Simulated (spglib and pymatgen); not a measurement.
Space group P2₁/c (No. 14); a = 8.622 Å, b = 7.821 Å, c = 15.725 Å, α = γ = 90.00°, β = 92.82°

```csv
atom,site,symmetry,x,y,z
Na,4e,1,0.1494,0.0036,0.3731
In,4e,1,0.2971,0.6878,0.1008
I,4e,1,0.6826,0.1697,0.0564
I,4e,1,0.1908,0.3572,0.0719
I,4e,1,0.0577,0.8431,0.1835
I,4e,1,0.4368,0.2062,0.2999
```

### Question
With the formal charges Na +1, In +3, I -1, give the electrostatic site potentials and the Ewald energy per formula unit.

### Answer
Ewald energy -48.38 eV per NaInI4 (-4668 kJ/mol). Potentials: Na (4e) -7.08 V, In (4e) -18.72 V, I (4e at 0.683, 0.170, 0.056) 8.40 V, I (4e at 0.191, 0.357, 0.072) 9.03 V, I (4e at 0.058, 0.843, 0.183) 7.97 V, I (4e at 0.437, 0.206, 0.300) 8.10 V (zero of potential: the cell average). This is the point-charge term alone, without repulsion, polarisation or covalency.

Coordinates from mp-28570 of the Materials Project (computed, not measured). (spglib and pymatgen; tolerance 0.01 Å.)
